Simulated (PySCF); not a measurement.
Gas-phase reaction: 3 Al(CH3)2F + 3 CF = 3 Al(CH3)F2 + 3 CH + C3H6 (cyclic)

Energies from PySCF, thermal terms from the rigid-rotor harmonic-oscillator model, ideal gas at 1 bar. † marks an energy on the PBE0/def2-TZVP geometry and frequencies; other levels use their own. 6-31G* has spherical d functions here. Open shells (unrestricted): CF (multiplicity 2, electronic degeneracy 4), CH (multiplicity 2, electronic degeneracy 4); the rest are closed-shell singlets. Spin-orbit splitting is ignored; it lowers the true energy and changes the entropy of CF, CH. B3LYP is the form with VWN-RPA correlation. Methyl groups turn as free rotors in Al(CH3)2F, Al(CH3)F2. Al(CH3)2F, Al(CH3)F2: computed as isolated molecules; such fragments, hydroxides, amides, oligomers or adducts are transient or little studied in the gas. The harmonic model lacks anharmonicity and excited electronic states, which grow with temperature; levels with a mode under 35 cm⁻¹ are left out. Warning, spin contamination: CH (B3LYP/def2-TZVP†, M06-2X/def2-TZVP†, PBE/def2-SVP).

ΔH° and ΔS° at 298 K: B3LYP/6-31G* 25 kJ, 78 J/K; B3LYP/def2-TZVP† -13 kJ, 76 J/K; M06-2X/def2-TZVP† -24 kJ, 76 J/K; PBE/def2-SVP 109 kJ, 77 J/K.

**Question.** With the heat capacities included, give log10 K (1 bar) at 600, 800, 1000, 1600, 2000 K from B3LYP/6-31G*, B3LYP/def2-TZVP†, M06-2X/def2-TZVP†, PBE/def2-SVP.

**Answer.** 
```tsv
T (K)	B3LYP/6-31G*	B3LYP/def2-TZVP†	M06-2X/def2-TZVP†	PBE/def2-SVP
600	1.9	5.2	6.1	-5.4
800	2.5	4.9	5.6	-3.0
1000	2.9	4.8	5.3	-1.6
1600	3.4	4.5	4.9	0.6
2000	3.6	4.4	4.7	1.3
```
